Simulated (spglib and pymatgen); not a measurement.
Simulated powder pattern, Fe Kα, λ = 1.93735 Å (kinematic, ideal powder, no thermal factors, no anomalous dispersion; the 14 strongest lines at most, above 1 %, up to 2θ = 90°):

```
2θ (°)  I/Imax (%)
------  ----------
23.96           21
32.15          100
40.50          6.2
42.95           74
46.11           24
52.62          8.7
57.92          5.8
63.02          7.1
64.84           58
67.27           15
76.44          3.9
76.52           14
83.20           18
85.35           13
```

Question: Which structure gives this pattern?
A) ErHO2, P2₁/m (No. 11), a = 4.2577 Å, b = 3.5767 Å, c = 5.8781 Å, α = γ = 90.00°, β = 109.29°
B) CsErO2, P6₃/mmc (No. 194), a = b = 3.4943 Å, c = 13.6285 Å, α = β = 90.00°, γ = 120.00°
C) RbErO2, R-3m, hexagonal axes (No. 166), a = b = 3.4334 Å, c = 19.4872 Å, α = β = 90.00°, γ = 120.00°
D) ErAsO4, I4₁/amd, origin choice 1 (No. 141), a = b = 6.9957 Å, c = 6.2631 Å, α = β = γ = 90.00°

Answer: D, ErAsO4, I4₁/amd, origin choice 1 (No. 141), a = b = 6.9957 Å, c = 6.2631 Å, α = β = γ = 90.00°

Other candidates: RbErO2, DFT-relaxed, Materials Project mp-7477; CsErO2, DFT-relaxed, Materials Project mp-754055; ErHO2, DFT-relaxed, Materials Project mp-504801.

The structure is the DFT-relaxed one (GGA, GGA+U or r2SCAN) of Materials Project entry mp-772156. Analysis: spglib and pymatgen, 0.01 Å.
